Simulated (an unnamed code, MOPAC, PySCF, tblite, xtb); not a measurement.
System: H3, doublet: collinear H-H-H surface. Scanned: first H-H distance and second H-H distance.

GFN2-xTB, 300 K electronic temperature (tblite); UHF/def2-SVP (PySCF); FCI/aug-cc-pVTZ = unnamed code with full CI/aug-cc-pVTZ, frozen core; UHF/aug-cc-pVTZ (unnamed code); MP2/aug-cc-pVTZ = MP2 on UHF/aug-cc-pVTZ, frozen core run with the unnamed code; CCSD/aug-cc-pVTZ = unnamed code with CCSD on UHF/aug-cc-pVTZ, frozen core; CCSD(T)/aug-cc-pVTZ = unnamed code with CCSD(T) on UHF/aug-cc-pVTZ, frozen core; CASSCF(3,3)/aug-cc-pVTZ (unnamed code); MRCISD+Q/aug-cc-pVTZ = unnamed code with FIC MRCISD+Q on CASSCF(3,3)/aug-cc-pVTZ, frozen core; NEVPT2/aug-cc-pVTZ = SC NEVPT2 on CASSCF(3,3)/aug-cc-pVTZ, frozen core in the unnamed code; NEVPT4(SD)/aug-cc-pVTZ = FIC NEVPT4(SD) on CASSCF(3,3)/aug-cc-pVTZ, frozen core (unnamed code); UKS-PBE0/aug-cc-pVTZ = unrestricted PBE0/aug-cc-pVTZ run with the unnamed code; UKS-PBE/aug-cc-pVTZ = unnamed code with unrestricted PBE/aug-cc-pVTZ; AM1, unrestricted, heats of formation (MOPAC); PM6, unrestricted, heats of formation (MOPAC); GFN1-xTB (xtb); UKS-B3LYP/6-31G* = PySCF with unrestricted B3LYP/6-31G*, spherical d; UHF/6-31G* = unrestricted Hartree-Fock/6-31G*, spherical d run with PySCF 2.14.0; UHF/STO-3G = unrestricted Hartree-Fock/STO-3G run with PySCF; UKS-B3LYP/3-21G = unrestricted B3LYP/3-21G in PySCF.

Energies in kJ/mol at chosen points (x: first H-H distance (Å); y: second H-H distance (Å)), relative to x = 0.75, y = 2.15:

```csv
method,"(2.15, 0.74)","(1.80, 1)","(1.23, 1.10)","(2.15, 0.88)","(0.88, 1.34)","(1.80, 1.19)","(1.02, 1.57)"
GFN2-xTB,1.2,12.9,-19.1,5.0,-27.6,63.7,-0.3
UHF,0.1,79.7,109.9,25.3,49.6,168.6,92.3
FCI/aug-cc-pVTZ,0.0,70.3,88.6,23.9,35.6,150.3,79.0
UHF/aug-cc-pVTZ,-0.4,85.0,115.6,29.2,53.5,174.3,97.8
MP2/aug-cc-pVTZ,-0.2,79.0,111.9,27.1,44.4,175.9,91.3
CCSD/aug-cc-pVTZ,0.0,70.7,90.0,24.0,36.5,150.8,79.7
CCSD(T)/aug-cc-pVTZ,0.0,70.4,88.9,23.9,35.8,150.4,79.1
"CASSCF(3,3)/aug-cc-pVTZ",0.4,65.2,100.7,19.0,47.9,138.8,79.0
MRCISD+Q/aug-cc-pVTZ,0.0,71.0,89.6,24.1,36.5,151.3,80.0
NEVPT2/aug-cc-pVTZ,0.1,69.2,90.8,22.7,38.6,147.5,79.2
NEVPT4(SD)/aug-cc-pVTZ,0.0,70.8,89.8,24.0,36.8,150.9,80.0
UKS-PBE0/aug-cc-pVTZ,0.1,67.7,74.8,23.2,26.2,149.8,73.0
UKS-PBE/aug-cc-pVTZ,0.3,61.0,62.8,20.4,20.0,137.7,64.5
AM1,-2.0,104.4,126.6,45.4,37.4,214.4,112.4
PM6,1.0,90.9,92.3,27.8,-4.6,232.8,92.7
GFN1-xTB,1.1,52.5,46.4,19.6,10.2,119.0,50.7
UKS-B3LYP/6-31G*,0.0,67.2,70.3,24.1,23.2,147.8,70.9
UHF/6-31G*,-0.5,86.7,115.9,30.9,54.3,174.2,99.0
UHF/STO-3G,-1.6,134.9,176.5,51.5,75.8,271.5,152.2
UKS-B3LYP/3-21G,0.1,66.2,68.6,23.4,21.5,147.4,69.6
```
